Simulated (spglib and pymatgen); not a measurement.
## RbPrNb2O7: a form to analyse

Consider the following.

```yaml
crystal:
  lattice:
    - [-2.77295, 11.24315, 2.78642]
    - [2.77295, -11.24315, 2.78642]
    - [2.77295, 11.24315, -2.78642]
  atoms:
    - { symbol: Rb, position: [0.50000, 0.00000, 0.50000] }
    - { symbol: Rb, position: [0.00000, 0.00000, 0.00000] }
    - { symbol: Pr, position: [0.77099, 0.02099, 0.75000] }
    - { symbol: Pr, position: [0.22901, 0.97901, 0.25000] }
    - { symbol: Nb, position: [0.64518, 0.49788, 0.14730] }
    - { symbol: Nb, position: [0.35482, 0.50212, 0.85270] }
    - { symbol: Nb, position: [0.85058, 0.49788, 0.35270] }
    - { symbol: Nb, position: [0.14942, 0.50212, 0.64730] }
    - { symbol: O, position: [0.77590, 0.52590, 0.25000] }
    - { symbol: O, position: [0.22410, 0.47410, 0.75000] }
    - { symbol: O, position: [0.57075, 0.50374, 0.06701] }
    - { symbol: O, position: [0.42925, 0.49626, 0.93299] }
    - { symbol: O, position: [0.93673, 0.50374, 0.43299] }
    - { symbol: O, position: [0.06327, 0.49626, 0.56701] }
    - { symbol: O, position: [0.41846, 0.50000, 0.41846] }
    - { symbol: O, position: [0.58154, 0.50000, 0.58154] }
    - { symbol: O, position: [0.58154, 0.00000, 0.08154] }
    - { symbol: O, position: [0.41846, 0.00000, 0.91846] }
    - { symbol: O, position: [0.91601, 0.50000, 0.91601] }
    - { symbol: O, position: [0.08399, 0.50000, 0.08399] }
    - { symbol: O, position: [0.08399, 0.00000, 0.58399] }
    - { symbol: O, position: [0.91601, 0.00000, 0.41601] }
```

**Question.** Find the space group, the conventional cell and the occupied Wyckoff positions.

**Answer.** Orthorhombic, point group mmm, Pearson symbol oI44; the primitive cell holds 22 atoms. Sites, in one of the equivalent choices of origin:

Space group Imma (No. 74); a = 5.546 Å, b = 22.486 Å, c = 5.573 Å, α = β = γ = 90.00°

| atom | site | symmetry | x | y | z |
|---|---|---|---|---|---|
| Rb | 4a | 2/m.. | 0.0000 | 0.0000 | 0.0000 |
| Pr | 4e | mm2 | 0.0000 | 0.7500 | 0.0210 |
| Nb | 8h | m.. | 0.0000 | 0.1473 | 0.4979 |
| O | 4e | mm2 | 0.0000 | 0.2500 | 0.5259 |
| O | 8h | m.. | 0.0000 | 0.0670 | 0.5037 |
| O | 8g | .2. | 0.2500 | 0.1685 | 0.2500 |
| O | 8g | .2. | 0.2500 | 0.6660 | 0.2500 |

Structure: Materials Project mp-1190185, relaxed with DFT. Analysis: spglib and pymatgen, 0.01 Å.
